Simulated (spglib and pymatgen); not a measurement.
```cif
data_La8Mg16
_chemical_formula_sum 'La8 Mg16'
_space_group_name_H-M_alt 'Fd-3m :1'
_space_group_IT_number 227
_space_group_name_Hall 'F 4d 2 3 -1d'
_cell_length_a 8.78361
_cell_length_b 8.78361
_cell_length_c 8.78361
_cell_angle_alpha 90.000
_cell_angle_beta 90.000
_cell_angle_gamma 90.000
loop_
_atom_site_label
_atom_site_type_symbol
_atom_site_symmetry_multiplicity
_atom_site_Wyckoff_symbol
_atom_site_fract_x
_atom_site_fract_y
_atom_site_fract_z
_atom_site_occupancy
La1 La 8 b 0.50000 0.50000 0.50000 1
Mg1 Mg 16 c 0.12500 0.12500 0.12500 1
```

**Question.** Do the factor-group analysis of the Γ-point phonons.

**Answer.** Point group m-3m, 6 atoms in the primitive cell, 18 modes. Γ = T2g + A2u + Eu + 3T1u + T2u. Acoustic: T1u. IR active: 2T1u. Raman active: T2g. Silent: A2u + Eu + T2u. (Labels as in phonopy's character tables, standard setting.)

Structure: Materials Project mp-1909, relaxed with DFT. Analysis: spglib and pymatgen, 0.01 Å.
